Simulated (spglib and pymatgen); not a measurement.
**Zn₃Ag in P6₃/mmc**

Space group P6₃/mmc (No. 194); a = 5.4858 Å, b = 5.4858 Å, c = 4.5705 Å, α = 90.00°, β = 90.00°, γ = 120.00°

```tsv
atom	site	symmetry	x	y	z
Zn	6h	mm2	0.1644	0.3287	0.2500
Ag	2d	-6m2	0.6667	0.3333	0.2500
```

Task: Decompose the zone-centre vibrations into irreducible representations and say which are IR or Raman active.

Result: Point group 6/mmm, 8 atoms in the primitive cell, 24 modes. Γ = A1g + A2g + 2B1g + E1g + 3E2g + 2A2u + B1u + B2u + 3E1u + E2u. Acoustic: A2u + E1u. IR active: A2u + 2E1u. Raman active: A1g + E1g + 3E2g. Silent: A2g + 2B1g + B1u + B2u + E2u. (Labels as in phonopy's character tables, standard setting.)

Task: Which tensor components does the point group allow?

Result: 
* **Point group**: 6/mmm
* **Centre of inversion**: yes
* **Chiral (Sohncke) group**: no
* **Spontaneous polarisation**: forbidden
* **Dielectric tensor**: 2 independent; non-zero ε11, ε22, ε33
* **Piezoelectric tensor**: all zero
* **Elastic tensor**: 5 independent; non-zero C11, C12, C13, C22, C23, C33, C44, C55, C66

(Cartesian frame: a along x, b in the xy plane; Voigt indices.)

Coordinates from mp-1187969 of the Materials Project (computed, not measured). Analysis: spglib and pymatgen, 0.01 Å.
